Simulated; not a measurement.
Relaxation path of [Si(Me)3(OH)]+ (multiplicity 4). Method: B3LYP (VWN5)/def2-TZVP, unrestricted.

```xyz
15

C     -0.2513     1.2655    -1.2858
Si    -0.1881     0.1131     0.2088
C     -0.9569    -1.5642    -0.1858
C      1.6530    -0.1192     0.7928
O     -1.1050     0.6638     1.4504
H      0.3187     0.7972    -2.1636
H      0.1833     2.2402    -1.0543
H     -1.2844     1.3802    -1.5984
H     -0.9855    -2.2417     0.7166
H     -0.4565    -2.1065    -0.9738
H     -2.0327    -1.4536    -0.4865
H      2.2473    -0.5633     0.0216
H      2.0734     0.8469     1.1024
H      1.7155    -0.7806     1.6302
H     -0.9308     1.5222     1.8254
```
Charge +1, spin multiplicity 4.

Energy above the end point at the optimiser's evaluations (trial steps that it rejected included):

(evaluation, kcal/mol): (1, 104.15); (3, 56.21); (6, 21.67); (8, 10.30); (11, 3.63); (13, 1.71); (16, 0.98); (18, 0.75); (20, 1.09); (23, 0.29); (25, 0.18); (28, 0.07); (30, 0.06); (32, 0.03); (35, 0.01); (37, 0.00); (40, 0.00); (42, 0.00); (45, 0.00); (47, 0.00)

Distances along the way (Å):

| evaluation | C1–H11 | C1–Si2 |
|---|---|---|
| 1 | 3.35 | 1.89 |
| 10 | 3.17 | 3.13 |
| 19 | 3.00 | 4.12 |
| 28 | 2.61 | 4.12 |
| 37 | 2.63 | 4.07 |
| 47 | 2.65 | 4.02 |

Outcome: it ends as a complex of C2H7OSi + CH3 (closest contact C1···H11 2.7 Å, total charge +1); minimum of the loosely bound pieces (C1). Which piece holds the charge and spin is not read from the run. Distances between the pieces and their soft modes are only loosely converged. At this level the state lies 92.2 kcal/mol above the end found at multiplicity 2. <S²> = 3.76.
